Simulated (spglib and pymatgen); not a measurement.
**Nb₂VSe₄ in C2/m**

```cif
data_Nb4Se8V2
_chemical_formula_sum 'Nb4 V2 Se8'
_space_group_name_H-M_alt 'C2/m'
_space_group_IT_number 12
_space_group_name_Hall '-C 2y'
_cell_length_a 13.84294
_cell_length_b 3.55226
_cell_length_c 6.36202
_cell_angle_alpha 90.000
_cell_angle_beta 115.946
_cell_angle_gamma 90.000
loop_
_atom_site_label
_atom_site_type_symbol
_atom_site_symmetry_multiplicity
_atom_site_Wyckoff_symbol
_atom_site_fract_x
_atom_site_fract_y
_atom_site_fract_z
_atom_site_occupancy
Nb1 Nb 4 i 0.25625 0.00000 0.32148 1
V1 V 2 a 0.00000 0.00000 0.00000 1
Se1 Se 4 i 0.36295 0.00000 0.02094 1
Se2 Se 4 i 0.10162 0.00000 0.44749 1
```

How many optical modes are there at Γ, of which symmetry, and which show in IR and Raman spectra?

Point group 2/m, 7 atoms in the primitive cell, 21 modes. Γ = 6Ag + 3Bg + 4Au + 8Bu. Acoustic: Au + 2Bu. IR active: 3Au + 6Bu. Raman active: 6Ag + 3Bg. Silent: none. (Labels as in phonopy's character tables, standard setting.)

Coordinates from mp-1025195 of the Materials Project (computed, not measured). By spglib and pymatgen, symprec 0.01 Å.
